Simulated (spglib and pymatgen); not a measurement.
Space group I4₁/amd, origin choice 1 (No. 141); a = 7.0220 Å, b = 7.0220 Å, c = 6.2413 Å, α = 90.00°, β = 90.00°, γ = 90.00°

```csv
atom,site,symmetry,x,y,z
Tm,4b,-4m2,0.0000,0.0000,0.5000
V,4a,-4m2,0.0000,0.0000,0.0000
O,16h,.m.,0.1871,0.0000,0.1763
```

Task: What layers does a cut along (110) meet, and what is the surface unit cell?

Result: Surface mesh 5.865 Å × 5.865 Å, angle 115.7°, area 30.99 Å². The stacking repeats (up to a lateral shift) every 4.965 Å. Layers (atoms within 0.1 Å grouped), per mesh:

```tsv
layer	height (Å)	atoms	formal charge	gap to next (Å)
1	0.00	O2	-4	0.62
2	0.62	O2	-4	0.93
3	1.55	Tm V	+8	0.93
4	2.48	O2	-4	0.62
5	3.11	O2	-4	0.93
6	4.04	Tm V	+8	0.93
```

With formal charges Tm +3, V +5, O -2: the layers are charged, but a repeat unit that starts at layer 5 has no dipole, Tasker type II (non-polar for that cut).

Structure: Materials Project mp-19068, relaxed with DFT. Worked out with spglib and pymatgen to 0.01 Å.
